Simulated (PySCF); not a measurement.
Method: TPSSh-D3(BJ)/def2-TZVP // PBE-D3(BJ)/def2-SVP (PySCF). Isolated molecules, 0 K electronic values unless said otherwise. One relaxed conformer stands for a flexible species; it need not be the lowest. 

Reference species: [Nb(OH)4(NH2)] (neutral, multiplicity 1).

```yaml
charge on the central atom (Mulliken): 1.87 e
mean_distance_from_the_central_atom_to_its_bonded_neighbours: 1.944 Å
```

Changed species: [Nb(OH)5] (0 of 5 OH replaced by NH2; the reference has 1 of 5 OH replaced by NH2).

Problem. Predict the effect on the charge on the central atom (Mulliken) and mean distance from the central atom to its bonded neighbours.

Solution. the charge on the central atom (Mulliken) rises by 0.05 e, to 1.92 e; the mean distance from the central atom to its bonded neighbours falls by 0.015 Å, to 1.929 Å.
